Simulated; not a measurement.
**Lattice dynamics of Sc2NF2 monolayer**

Wanted: phonon frequencies of Sc2NF2 monolayer and what follows from them.

Main program and level: unnamed code; DFT PBE, scalar-relativistic, plane waves, PAW.

**1. The starting structure**

The cell holds 5 atoms: 1 N, 2 Sc and 2 F. Cell: a = 3.350 Å, b = 3.350 Å, c = 20.000 Å, α = 90.0°, β = 90.0°, γ = 120.0°. Vacuum lies along c.

Coordinates:

```
N Sc F
1.0
     3.35000    0.00000    0.00000
    -1.67500    2.90119    0.00000
     0.00000    0.00000   20.00000
N Sc F
1 2 2
Direct
  0.00000 0.00000 0.50000
  0.33333 0.66667 0.56000
  0.66667 0.33333 0.44000
  0.66667 0.33333 0.61750
  0.33333 0.66667 0.38250
```

**2. Bringing the structure to rest**

The cell and atoms are relaxed, since residual forces and stress would shift the frequencies.

The program solves this slab on a cell height of its own, 33.2 Å, in place of the one typed.

input.yaml

```yaml
crystal:
  lattice:
    - [3.35, 0.0, 0.0]
    - [-1.675, 2.90119, 0.0]
    - [0.0, 0.0, 20.0]
  atoms:
    - { symbol: "N", position: [0.0, 0.0, 0.5] }
    - { symbol: Sc, position: [0.333333, 0.666667, 0.56] }
    - { symbol: Sc, position: [0.666667, 0.333333, 0.44] }
    - { symbol: F, position: [0.666667, 0.333333, 0.6175] }
    - { symbol: F, position: [0.333333, 0.666667, 0.3825] }
  periodic: [true, true, false]
kpoints:
  mp_grid: { grid: [12, 12, 1] }
hamiltonian:
  xc: pbe
scf:
  occupations: { method: gaussian, width: 0.1 }
output:
  forces: true
  stress: true
  eigenvalues: true
  write_density: true
  write_potential: true
  elf: true
  volumetric_format: npy
relax:
  adjacent_minimum: "off"
  f_tol: 0.005
  max_steps: 80
  cell: { stress_2d_tol: 0.02 }
```

On the command line:

```sh
$ dft run input.yaml --threads 8 --pin off --max-ram 14336MiB --backend cpu --events-out ev --progress --plain --runs-dir out
```

Numbers of over 12 decimals in the logs are rounded to 6 here.

What it wrote:

```text
Warning: crystal.periodic: the lattice vector that does not repeat stood 0.000° off the slab's normal, 20.000 Å along it as the deck builds it. The run solves the slab on a vector along the normal, 33.200 Å long, with every atom where it was (on the deck's vector they left 15.30 Å outside them, and the widest stretch free of ions among them is 1.20 Å). A fractional position that the run reports is one of the run's ce [...]
Warning: the atoms were moved onto the symmetric positions of the space group found under crystal.symmetry.tolerance 1.0e-5 (fractional; no operation is sought that the atoms, as they stand in a round, miss by more than twice it, and no atom is moved by as much as it), and the run uses the moved positions. Before a round's move an operation carried an atom to 3.35e-6 Å from where it should land, the largest such dist [...]
crystal.periodic: the lattice vector that does not repeat stood 0.000° off the slab's normal, 20.000 Å along it as the deck builds it. The run solves the slab on a vector along the normal, 33.200 Å long, with every atom where it was (on the deck's vector they left 15.30 Å outside them, and the widest stretch free of ions among them is 1.20 Å). A fractional position that the run reports is one of the run's cell, which [...]
Engine: dft, aarch64-unknown-linux-gnu
Pseudopotentials: kind: paw
Pseudopotential: N, paw, valence charge 5, recommended cutoff 420 eV (normal), N.paw
Pseudopotential: Sc, paw, valence charge 11, recommended cutoff 420 eV (normal), Sc.paw
Pseudopotential: F, paw, valence charge 7, recommended cutoff 420 eV (normal), F.paw
Functional definition: PBE
  parameter kappa = 0.804
  parameter beta = 0.066725
  exchange = pbe_x(kappa = kappa, mu = beta*pi^2/3)
  correlation = pbe_c(beta = beta)
Crystal: 5 atoms, lattice volume = 322.670 Å³
Basis set: ecut = 420 eV, 6399 PW (Γ), exchange–correlation on 48×48×450 points (8 copies of the dense FFT grid, shifted against one another)
Bands: 26, of which v1, the nominal top of the filled ones, is band 21 counted from 1 (20 counted from 0)
Symmetry: 12 space group operations
Space group: P-3m1 (ITA 164), of the structure as read, at distance tolerance 6.9e-5 Å
k-points: 19 of 144
Non-local potential: N, projectors of the file, l = 0: 2, l = 1: 2, l = 2: 1
Non-local potential: Sc, projectors of the file, l = 0: 3, l = 1: 2, l = 2: 3, l = 3: 1
Non-local potential: F, projectors of the file, l = 0: 2, l = 1: 2, l = 2: 1
PAW form: soft (Blöchl's): semilocal exchange-correlation on the pseudo side does not see the compensation charge
PAW one-centre angular grid: N, 110 points (default); XC on 64 Gauss nodes
PAW one-centre angular grid: Sc, 590 points (default); XC on 64 Gauss nodes
PAW one-centre angular grid: F, 110 points (default); XC on 64 Gauss nodes
Initial density: superposition of atomic densities (neutral atoms: chi_scale 0, normalization atom), corrected by the library's trained network
Initial wavefunctions: pseudopotential atomic-orbital guess
Functional: x = pbe(κ = 0.804, μ = 0.219515), c = pbe(β = 0.066725)
SCF iter   1: F=—  HF=-6280.936639 eV  |F-HF|=—  |Δ(HF+E_count)|=         —  Δρ=2.51e-3  dr2=2.09e-2  ethr=1.77e-3  ⟨swp⟩=7.9  Hψ=2862  notcnv=0
preconditioner: auto → LDOS  [insulator: Δε(μ)=0.178 eV  Ē_g=8.495 eV  σ=0.100 eV  W_gap=0.73  n_scr=20 (ndim 8)  ℏωp=9.5 eV  f_vac=0.780  D(μ)=1.29/eV (n_scr^D=8)  ε∞_Penn≈2.2  β→1.0]
SCF iter   2: F=—  HF=-6280.941958 eV  |F-HF|=—  |Δ(HF+E_count)|=   5.32e-3  Δρ=3.33e-3  dr2=3.59e-2  ethr=5.10e-5  ⟨swp⟩=3.2  Hψ=1200  notcnv=0  defer=6
SCF iter   3: F=—  HF=-6280.934999 eV  |F-HF|=—  |Δ(HF+E_count)|=   6.96e-3  Δρ=8.14e-4  dr2=2.38e-3  ethr=5.10e-5  ⟨swp⟩=2.2  Hψ=692  notcnv=0  defer=6
SCF iter   4: F=—  HF=-6280.934583 eV  |F-HF|=—  |Δ(HF+E_count)|=   4.16e-4  Δρ=2.35e-4  dr2=1.05e-4  ethr=5.80e-6  ⟨swp⟩=2.9  Hψ=898  notcnv=0  defer=3
SCF iter   5: F=—  HF=-6280.934556 eV  |F-HF|=—  |Δ(HF+E_count)|=   2.72e-5  Δρ=3.37e-5  dr2=2.61e-6  ethr=2.57e-7  ⟨swp⟩=3.3  Hψ=982  notcnv=0  defer=3
SCF iter   6: F=—  HF=-6280.934448 eV  |F-HF|=—  |Δ(HF+E_count)|=   1.08e-4  Δρ=7.96e-6  dr2=2.09e-7  ethr=6.36e-9  ⟨swp⟩=3.1  Hψ=1002  notcnv=0  defer=2
SCF iter   7: F=-6280.934448 eV  HF=-6280.934448 eV  |F-HF|=7.09e-8  |Δ(HF+E_count)|=   1.76e-7  Δρ=3.26e-6  dr2=1.79e-8  ethr=2.44e-10  ⟨swp⟩=22.7  Hψ=5145  notcnv=0
SCF 1 converged in 7 iterations: F = -6280.934448 eV  dr2 = 1.79e-8
  greatest PAW one-centre occupation: 0.998 electrons in one spin orbital (limit 2), on the Sc atom at site 2 (counted from 0), in its partial waves of l = 0
relax step   1: F+E_penalty+E_count = -6280.93444782 eV  Δ(F+E_penalty+E_count) = +0.000e0 eV  max|allowed force component| = 1.007e-1 eV/Å  Δτ_max = 0.0000 Å  P = -8.555 N/m  Ω = 322.670 Å³  fix = [c, alpha, beta]  reactions: c -0.000 N/m  (7 SCF iters, dr2 threshold 1.00e-7 eV, accepted)
Crystal: 5 atoms, lattice volume = 292.013 Å³
Basis set: ecut = 420 eV, 5775 PW (Γ), exchange–correlation on 48×48×450 points (8 copies of the dense FFT grid, shifted against one another)
Initial density: handed on by an earlier stage of this run
Initial wavefunctions: those handed on with the density
iter 1 solved again at ethr=3.10e-4 eV; its pass at ethr=3.10e-3 eV (dr2=1.27e-1 eV) is discarded
SCF iter   1: F=—  HF=-6281.128071 eV  |F-HF|=—  |Δ(HF+E_count)|=         —  Δρ=6.81e-3  dr2=1.27e-1  ethr=3.10e-4  ⟨swp⟩=1.8  Hψ=4223  notcnv=0
preconditioner: auto → LDOS  [insulator: Δε(μ)=0.216 eV  Ē_g=8.923 eV  σ=0.100 eV  W_gap=0.76  n_scr=20 (ndim 8)  ℏωp=10.0 eV  f_vac=0.767  D(μ)=0.95/eV (n_scr^D=8)  ε∞_Penn≈2.2  β→1.0]
SCF iter   2: F=—  HF=-6281.136573 eV  |F-HF|=—  |Δ(HF+E_count)|=   8.50e-3  Δρ=7.11e-3  dr2=1.59e-1  ethr=3.09e-4  ⟨swp⟩=3.1  Hψ=936  notcnv=0
SCF iter   3: F=—  HF=-6281.103139 eV  |F-HF|=—  |Δ(HF+E_count)|=   3.34e-2  Δρ=1.71e-3  dr2=1.01e-2  ethr=3.09e-4  ⟨swp⟩=2.9  Hψ=1016  notcnv=0  defer=12
SCF iter   4: F=—  HF=-6281.101459 eV  |F-HF|=—  |Δ(HF+E_count)|=   1.68e-3  Δρ=2.80e-4  dr2=1.87e-4  ethr=2.47e-5  ⟨swp⟩=2.8  Hψ=844  notcnv=0  defer=13
SCF iter   5: F=—  HF=-6281.101399 eV  |F-HF|=—  |Δ(HF+E_count)|=   6.06e-5  Δρ=1.10e-4  dr2=2.10e-5  ethr=4.57e-7  ⟨swp⟩=3.2  Hψ=1042  notcnv=0  defer=13
SCF iter   6: F=—  HF=-6281.101398 eV  |F-HF|=—  |Δ(HF+E_count)|=   5.53e-7  Δρ=3.22e-5  dr2=1.07e-6  ethr=5.12e-8  ⟨swp⟩=3.1  Hψ=905  notcnv=0  defer=13
iter 7 did not close the SCF: its close was put off until two iterations running show no level that it waits for move by more than its bar (scf_convergence_deferred on its scf_iter line)
[...]
SCF iter   9: F=-6281.012496 eV  HF=-6281.012496 eV  |F-HF|=1.91e-9  |Δ(HF+E_count)|=   3.39e-8  Δρ=3.29e-7  dr2=2.42e-10  ethr=1.78e-11  ⟨swp⟩=10.0  Hψ=4066  notcnv=0
SCF 3 converged in 9 iterations: F = -6281.012496 eV  dr2 = 2.42e-10
relax step   3: F+E_penalty+E_count = -6281.01249613 eV  Δ(F+E_penalty+E_count) = +8.890e-2 eV  max|allowed force component| = 2.010e0 eV/Å  Δτ_max = 0.1533 Å  P = +5.400 N/m  Ω = 286.270 Å³  energy of the carried Pulay correction = +2.468e-2 eV  fix = [c, alpha, beta]  (9 SCF iters, dr2 threshold 5.00e-7 eV, rejected (line search))
[...]
relax step   4: F+E_penalty+E_count = -6281.17962382 eV  Δ(F+E_penalty+E_count) = -7.822e-2 eV  max|allowed force component| = 2.493e-1 eV/Å  Δτ_max = 0.0761 Å  P = -0.029 N/m  Ω = 292.831 Å³  energy of the carried Pulay correction = +2.002e-2 eV  fix = [c, alpha, beta]  reactions: c -0.000 N/m  (13 SCF iters, accepted)
[...]
relax step   5: F+E_penalty+E_count = -6281.18781481 eV  Δ(F+E_penalty+E_count) = -8.191e-3 eV  max|allowed force component| = 2.806e-2 eV/Å  Δτ_max = 0.0371 Å  P = +0.032 N/m  Ω = 294.585 Å³  energy of the carried Pulay correction = +1.879e-2 eV  fix = [c, alpha, beta]  reactions: c +0.000 N/m  (6 SCF iters, dr2 threshold 5.00e-7 eV, accepted)
[...]
relax step   6: F+E_penalty+E_count = -6281.18786798 eV  Δ(F+E_penalty+E_count) = -5.317e-5 eV  max|allowed force component| = 3.255e-4 eV/Å  Δτ_max = 0.0017 Å  P = -0.003 N/m  Ω = 294.575 Å³  energy of the carried Pulay correction = +1.879e-2 eV  fix = [c, alpha, beta]  reactions: c -0.000 N/m  (5 SCF iters, dr2 threshold 4.92e-8 eV, accepted)
[...]
relax step   7: F+E_penalty+E_count = -6281.17760629 eV  Δ(F+E_penalty+E_count) = +1.026e-2 eV  max|allowed force component| = 9.443e-4 eV/Å  Δτ_max = 0.0000 Å  P = -0.285 N/m  Ω = 294.575 Å³  fix = [c, alpha, beta]  reactions: c -0.000 N/m  stress off target by 2.85e-1 N/m on what of the cell is left free  SCF on the basis re-selected at this cell (its energy is not comparable with the rows above)  (8 SCF iters)
[...]
relax step   8: F+E_penalty+E_count = -6281.17832455 eV  Δ(F+E_penalty+E_count) = -7.183e-4 eV  max|allowed force component| = 1.128e-3 eV/Å  Δτ_max = 0.0022 Å  P = -0.023 N/m  Ω = 293.854 Å³  energy of the carried Pulay correction = +5.127e-4 eV  fix = [c, alpha, beta]  reactions: c -0.000 N/m  (5 SCF iters, dr2 threshold 9.42e-8 eV, accepted)
[...]
relax step   9: F+E_penalty+E_count = -6281.17836410 eV  Δ(F+E_penalty+E_count) = -3.955e-5 eV  max|allowed force component| = 4.792e-5 eV/Å  Δτ_max = 0.0000 Å  P = -0.001 N/m  Ω = 293.800 Å³  energy of the carried Pulay correction = +5.511e-4 eV  fix = [c, alpha, beta]  reactions: c -0.000 N/m  (4 SCF iters, dr2 threshold 6.32e-10 eV, accepted)
iter 1 solved again at ethr=3.05e-8 eV; its pass at ethr=3.10e-3 eV (dr2=1.25e-5 eV) is discarded
SCF iter   1: F=—  HF=-6281.177942 eV  |F-HF|=—  |Δ(HF+E_count)|=         —  Δρ=1.21e-5  dr2=6.27e-8  ethr=3.05e-8  ⟨swp⟩=7.8  Hψ=5466  notcnv=0
SCF iter   2: F=—  HF=-6281.177801 eV  |F-HF|=—  |Δ(HF+E_count)|=   1.42e-4  Δρ=7.14e-6  dr2=8.34e-8  ethr=1.53e-10  ⟨swp⟩=4.2  Hψ=1344  notcnv=0
SCF iter   3: F=—  HF=-6281.177800 eV  |F-HF|=—  |Δ(HF+E_count)|=   7.98e-9  Δρ=2.12e-6  dr2=8.34e-9  ethr=1.53e-10  ⟨swp⟩=2.3  Hψ=750  notcnv=0
SCF iter   4: F=—  HF=-6281.177801 eV  |F-HF|=—  |Δ(HF+E_count)|=   8.72e-9  Δρ=5.55e-7  dr2=6.36e-10  ethr=2.03e-11  ⟨swp⟩=3.1  Hψ=893  notcnv=0
SCF iter   5: F=—  HF=-6281.177801 eV  |F-HF|=—  |Δ(HF+E_count)|=  5.53e-10  Δρ=8.93e-8  dr2=7.35e-12  ethr=1.55e-12  ⟨swp⟩=3.2  Hψ=945  notcnv=0
SCF iter   6: F=-6281.177801 eV  HF=-6281.177801 eV  |F-HF|=1.36e-11  |Δ(HF+E_count)|=  1.38e-10  Δρ=2.37e-8  dr2=8.04e-13  ethr=1.00e-12  ⟨swp⟩=12.3  Hψ=3241  notcnv=0
SCF 10 converged in 6 iterations: F = -6281.177801 eV  dr2 = 8.04e-13
relax step  10: F+E_penalty+E_count = -6281.17780051 eV  Δ(F+E_penalty+E_count) = +5.636e-4 eV  max|allowed force component| = 7.253e-5 eV/Å  Δτ_max = 0.0000 Å  P = -0.010 N/m  Ω = 293.800 Å³  fix = [c, alpha, beta]  reactions: c -0.000 N/m  stress off target by 1.01e-2 N/m on what of the cell is left free  SCF on the basis re-selected at this cell (its energy is not comparable with the rows above)  (6 SCF iters)
basis re-selected at this cell: Δ(F+E_penalty+E_count) = +5.636e-4 eV, ΔP = -0.010 N/m vs the last step (what re-selecting the basis moved, of the pressure what is left beyond the Pulay correction that the steps carried, after the strain that the cell walked since its last selection, with what the two solves' SCF thresholds leave and, on support functions, any second-order correction that the steps lacked; it is no m [...]
WARN: The output density's exchange-correlation potential varies sharply where the density is thin. Do not read a vacuum level from v_tot or v_xc, or from such a field of the output density. On a cell that repeats whose density bears no net charge and no dipole along the vacuum's axis use v_es (v_loc + v_h of the components); under efield.dipole_correction with no amplitude use v_es + v_field, which holds any externa [...]
SCF converged after 6 iterations
Free energy (F): -6281.177801 eV
Harris-Foulkes:  -6281.177801 eV  (|F-HF|=1.36e-11)
Internal energy: -6281.172953 eV  (E = F + TS)
E sigma→0 (E₀):  -6281.175377 eV
Entropy (-TS):   -0.004848 eV (-0.970 meV/atom)
Fermi energy:    -3.817428 eV
--- Per-component energies (eV) ---
  E_band       = -948.335066
  E_kinetic    = 1072.817601
  E_local      = -111196.139333  (includes V_loc(G=0)·N_el)
  E_nonlocal   = 354.281467
  E_hartree    = 54873.802579
  E_xc         = -432.760320
  E_vxc        = -545.171137  (∫ρ·V_xc dr)
  E_paw        = -2438.234370  (= ΣΔE_a)
  E_vpaw       = -381.733144  (= ΣTr[D̂ρ^β])
  E_aug_tail   = 0.004237  (compensation charges beyond the density's cutoff)
  E_ewald      = 51485.055186
  E_smearing   = -0.004848  (= −TS)
  E_closure    = -0.000000  (closes the sum)
  Σ components = -6281.177801   (vs F -6281.177801, Δ=0.00e0)
--- Forces (eV/Å), atoms counted from 1 ---
  atom   1  N     -0.00000000     0.00000000     0.00000000
  atom   2  Sc     0.00000000    -0.00000000     0.00007253
  atom   3  Sc     0.00000000     0.00000000    -0.00007253
  atom   4  F      0.00000000     0.00000000    -0.00005847
  atom   5  F      0.00000000    -0.00000000     0.00005847
  max |Σ_I F_I| component: 9.25e-18 eV/Å
--- 2D stress c σ (N/m, compression-positive) ---
       -0.010113       0.000000      -0.000000
       -0.000000      -0.010113      -0.000000
       -0.000000      -0.000000      -0.000000
  P = ½ c Tr σ = -0.0101 N/m
--- Band table (eV; the first three rows and the last of 19) ---
  k-point 0: bands = [... 17 lower, -8.2952, -7.3779, -7.3779, -2.9232, -2.9232, -2.7417, -1.7125 (-1.7124°), -1.6431, ... 1 higher]
  k-point 1: bands = [... 17 lower, -8.2512, -7.5696, -7.4176, -3.0916, -2.8117, -2.7058, -1.6273, -1.5943, ... 1 higher]
  k-point 2: bands = [... 17 lower, -8.1754, -7.9992, -7.5106, -3.5065, -2.5467, -2.5034, -1.6491, -1.5102, ... 1 higher]
  k-point 18: bands = [... 17 lower, -8.7192, -8.7192, -8.1158, -2.6698, -2.3095, -2.3095, -1.2796, -0.9764, ... 1 higher]
  ° read free of the cell's end (the report's vacuum.weakly_bound_levels)
--- Relaxed structure (8 steps of the walk, 7 accepted, 2 SCFs on fresh bases) ---
  F+E_penalty+E_count = -6281.17780051 eV   max|allowed force component| = 7.253e-5 eV/Å   (the final SCF, on the basis selected at the relaxed cell)
  cell:  # Å, volume = 293.8003 Å³
    - [3.196625, 0, 0]
    - [-1.598313, 2.768359, 0]
    - [0, 0, 33.2]
  atoms:
    - { symbol: N, position: [0, 0, 0.301205] }
    - { symbol: Sc, position: [0.333333, 0.666667, 0.338052] }
    - { symbol: Sc, position: [0.666667, 0.333333, 0.264358] }
    - { symbol: F, position: [0.666667, 0.333333, 0.373985] }
    - { symbol: F, position: [0.333333, 0.666667, 0.228424] }
```

Wall time 16 s (8 threads of Arm Neoverse V2, shared host); peak memory 0.92 GiB; 1.8 min of CPU time.

This run has no spin polarisation although its electron count is odd.

Relaxation path:

```tsv
step	energy less that of the first step (eV)	largest force component (eV/Å)	volume (Å³)
1	0.0000	0.1007	322.67
2	-0.1670	0.6116	292.01
3	-0.0780	2.0100	286.27
4	-0.2452	0.2493	292.83
5	-0.2534	0.0281	294.58
6	-0.2534	0.0003	294.57
7*	-0.2432	0.0009	294.57
8	-0.2439	0.0011	293.85
9	-0.2439	0.0000	293.80
10*	-0.2434	0.0001	293.80
```

Relaxation steps marked * repeat the geometry before them on a plane-wave basis chosen anew for their cell, so energy and pressure can jump there. Relaxation step 3 was tried and not accepted.

Forces are held to the 12 operations that the run works with; a distortion that breaks them can't arise in this run.

```tsv
cell as run	before	after	change
a (Å)	3.350	3.197	-4.6 %
b (Å)	3.350	3.197	-4.6 %
```

The atoms that moved most (Å, along periodic axes as changes of fractional coordinates times the final cell, across vacuum about the mean position):

```tsv
atom	dx	dy	dz	length
F4	0.000	0.000	0.066	0.066
F5	0.000	0.000	-0.066	0.066
Sc3	0.000	0.000	-0.023	0.023
Sc2	0.000	0.000	0.023	0.023
```

Final coordinates:

```
N Sc F
1.0
     3.19663    0.00000    0.00000
    -1.59831    2.76836    0.00000
     0.00000    0.00000   33.20000
N Sc F
1 2 2
Direct
  0.00000 0.00000 0.30120
  0.33333 0.66667 0.33805
  0.66667 0.33333 0.26436
  0.66667 0.33333 0.37399
  0.33333 0.66667 0.22842
```

Numbers from this step:

| Property | Result |
| --- | --- |
| gap on the k-mesh | 0 eV |
| area per atom | 1.77 Å² |

Valence density in the ac plane at fractional y = 0.333, with atoms of Sc and F within 0.2 Å of it. It is the smooth field of the valence electrons, not physical close to the nuclei.

Ten steps, logarithmic in the rise over the least value, from '_' (0.00 × 1e0 e/Å³) to '@' (5.47 × 1e0 e/Å³), each cell a mean:
```
________________________________
________________________________
________________________________
________________________________
________________________________
________________________________
________________________________
________________________________
________________________________
________________________________
________________________________
________________________________
________________________________
________________________________
::..____....::==**%%@@@@%%##++--
----======----==**##%%%%%%**++--
============--------------------
------------==**%%@@@@@@@@%%##++
::----------::::--========--::::
________________________________
________________________________
________________________________
________________________________
________________________________
```
Columns run along a (3.2 Å), rows up along c (33.2 Å). Atoms in or near the plane, at fractional coordinates: Sc at (0.67, 0.26), F at (0.67, 0.37).

ELF in the ac plane at fractional y = 0.333, with atoms of Sc and F within 0.2 Å of it. It is the smooth field of the valence electrons, not physical close to the nuclei.

Ten even steps from '0' (0.00) to '9' (0.67), each cell a mean:
```
0000000000000000
0000000000000000
0000000000000000
0000000000000000
0000000000000000
0000000000000000
0000000000000000
0000000000000000
0000000000000000
0000000000000000
0000000000000000
0000000000000000
0000000000000000
0000000000000000
3100025899999986
1122212467777753
5667654322222224
1234312699768983
3677642112332211
0111100000000000
0000000000000000
0000000000000000
0000000000000000
0000000000000000
```
Columns run along a (3.2 Å), rows up along c (33.2 Å). Atoms in or near the plane, at fractional coordinates: Sc at (0.67, 0.26), F at (0.67, 0.37).

Electrostatic potential energy in the ac plane at fractional y = 0.333, with atoms of Sc and F within 0.2 Å of it. With pseudopotentials it is smooth inside the atoms' cores, unlike the true potential.

Ten even steps from '0' (-25 eV) to '9' (0 eV), each cell a mean:
```
9999999999999999
9999999999999999
9999999999999999
9999999999999999
9999999999999999
9999999999999999
9999999999999999
9999999999999999
9999999999999999
9999999999999999
9999999999999999
9999999999999999
9999999999999999
9999999999999999
9999999865444579
6544556654444567
7766677777667777
5788764100000003
8888888765555677
9999999999999999
9999999999999999
9999999999999999
9999999999999999
9999999999999999
```
Columns run along a (3.2 Å; values clipped at the 3rd and 97th percentile), rows up along c (33.2 Å). Atoms in or near the plane, at fractional coordinates: Sc at (0.67, 0.26), F at (0.67, 0.37).

(Part 1 of 3 ends here.)

[Logs are printed without paths, hosts, clocks, repeated set-up lines and the standing remarks that a program may print on its own settings, such as how far it seeks lower states.]

[Hosts, paths, dates, database ids (printed as entryN), source tags and the programs' standing remarks are cut or masked in the printed files.]
